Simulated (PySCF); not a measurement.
Gas-phase reaction: 2 SO3 → 2 SO2 + O2

Computed with PySCF and rigid-rotor harmonic-oscillator thermochemistry at 1 bar. Table values come from the NASA 1993 polynomials. † marks an energy on the PBE0/def2-TZVP geometry and frequencies; other levels use their own. CCSD(T) freezes the core. 6-31G* has spherical d functions here. Open shells (unrestricted): O2 (multiplicity 3); the rest are closed-shell singlets. B3LYP is the form with VWN-RPA correlation. CCSD(T) isn't extrapolated to the basis-set limit; its ΔH°(298 K) is 11.2 kJ in def2-SVP and 180.6 kJ in def2-TZVPP. The harmonic model lacks anharmonicity and excited electronic states, which grow with temperature; levels with a mode under 35 cm⁻¹ are left out. Warning, large T1 diagnostic: SO2 (CCSD(T)/def2-SVP†).

log10 K (1 bar standard state):

| T (K) | table | B3LYP/def2-TZVP† | CCSD(T)/def2-SVP† | HF/6-31G* | M06-2X/def2-TZVP† |
|---|---|---|---|---|---|
| 500 | -10.8 | -6.7 | 8.7 | 9.1 | -9.8 |
| 1000 | -0.5 | 1.5 | 9.2 | 9.5 | 0.0 |
| 1200 | 1.2 | 2.9 | 9.3 | 9.5 | 1.6 |
| 1400 | 2.4 | 3.8 | 9.3 | 9.5 | 2.7 |
| 1600 | 3.3 | 4.5 | 9.3 | 9.5 | 3.6 |
Ten kJ in ΔG° is worth 1.04 decades in K at 500 K and 0.33 at 1600 K.
